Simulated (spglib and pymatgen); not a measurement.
Space group Pnma (No. 62); a = 10.5539 Å, b = 4.8298 Å, c = 17.4217 Å, α = β = γ = 90.00°

| atom | site | symmetry | x | y | z |
|---|---|---|---|---|---|
| H | 4c | .m. | 0.0354 | 0.2500 | 0.2726 |
| H | 4c | .m. | 0.0223 | 0.2500 | 0.3696 |
| H | 8d | 1 | 0.1433 | 0.0778 | 0.3264 |
| Pb | 4c | .m. | 0.1686 | 0.7500 | 0.0587 |
| I | 4c | .m. | 0.4772 | 0.2500 | 0.3838 |
| I | 4c | .m. | 0.1922 | 0.2500 | 0.7147 |
| I | 4c | .m. | 0.1579 | 0.7500 | 0.4879 |
| N | 4c | .m. | 0.0852 | 0.2500 | 0.3240 |

Primitive lattice vectors (Å):
```
10.5539   0.0000   0.0000
 0.0000   4.8298   0.0000
 0.0000   0.0000  17.4217
```

**Question.** Compute the reciprocal basis b1, b2, b3 (a_i·b_j = 2π δ_ij).

**Answer.** rows in 1/Å:
```
0.5953  0.0000  0.0000
0.0000  1.3009  0.0000
0.0000  0.0000  0.3607
```

Zone volume 0.2793 Å⁻³.

**Question.** How many irreducible k-points remain of a Γ-centred 2×5×2 mesh, with time reversal?

**Answer.** 12 of 20.

Coordinates from mp-1200366 of the Materials Project (computed, not measured). By spglib and pymatgen, symprec 0.01 Å.
